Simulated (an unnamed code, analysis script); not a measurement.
## MnS (Rambergite): magnetic anisotropy by several levels: cost of one run

unnamed code; unnamed-code DFT, two collinear spin channels, from typed moments; PBEsol+U, PAW set soft_1; PAW set soft_1. The cell holds 8 atoms.

The database entry behind the starting cell differs from later determinations by our own check (about 0.3 % short against later determinations), so it need not match the best structure at ambient conditions.

input.yaml

```yaml
crystal:
  lattice:
    - [3.976, 0.0, 0.0]
    - [-3.976, 6.8866340108, 0.0]
    - [-1.988, 3.4433170054, 6.432]
  atoms:
    - { symbol: Mn, position: [0.3333333333, 0.3333333334, 0.0], spin: 4.5 }
    - { symbol: Mn, position: [0.3333333333, 0.8333333333, 0.0], spin: -4.5 }
    - { symbol: Mn, position: [0.6666666667, 0.9166666666, 0.5], spin: 4.5 }
    - { symbol: Mn, position: [0.6666666667, 0.4166666666, 0.5], spin: -4.5 }
    - { symbol: S, position: [0.3333333333, 0.1408333333, 0.385] }
    - { symbol: S, position: [0.3333333333, 0.6408333333, 0.385] }
    - { symbol: S, position: [0.6666666667, 0.7241666666, 0.885] }
    - { symbol: S, position: [0.6666666667, 0.2241666666, 0.885] }
magnetization:
  spin_polarized: true
kpoints:
  mp_grid: { grid: [8, 8, 8] }
hamiltonian:
  xc: pbesol
  hubbard:
    projectors: ortho-atomic
    sites: [{ species: Mn, l: d, u_eff: 4.0 }]
  pseudopotentials: { kind: paw, paw: { folder: soft_1 }, xc_functional: pbe }
scf:
  occupations: { method: fermi_dirac, width: 0.05 }
  max_iter: 120
  convergence: { dr2_threshold: 1.0e-08 }
```

On the command line:

```sh
$ dft run input.yaml --threads 2 --pin off --max-ram 5632MiB --backend cpu --events-out ev --progress --plain --runs-dir out
```

The cutoff in use is 420 eV. For reference, a run of the same kind (8 atoms, 39 k-points, 62 bands, 3,479 plane waves and two spins; 14 SCF cycles) took 55 s and 0.91 GiB on the same hardware.

What time and memory should one allow on 2 threads of Arm Neoverse V1, shared host?

A cutoff of 420 eV is a sphere of radius 10.5 Å⁻¹, so a cell of 176 Å³ holds about V·G³/6π² = 3,442 plane waves. Symmetry cuts the 8×8×8 mesh from 512 to 150 points. The run has 150 k-points, 62 bands, 3,489 plane waves and two spins. Taking the work of a cycle as k-points × spins × bands × plane waves, that is 3.9 times the reference, or 3.5 min at the reference's 14 cycles. The run needed as many. One copy of the wavefunctions takes 0.97 GiB at 16 bytes a coefficient, against 0.25 GiB in the reference; grids, projectors and work arrays come on top. Measured: about 3.7 min, with a peak of 2.5 GiB. The estimate holds within 25 %.

[Logs and program files are shortened in this print: banners, set-up blocks, solver, clock and traceback lines can be left out without a mark of their own.]

[Logs are printed without paths, hosts, clocks, repeated set-up lines and the standing remarks that a program may print on its own settings, such as how far it seeks lower states.]

[Hosts, paths, dates, database ids (printed as entryN), source tags and the programs' standing remarks are cut or masked in the printed files.]
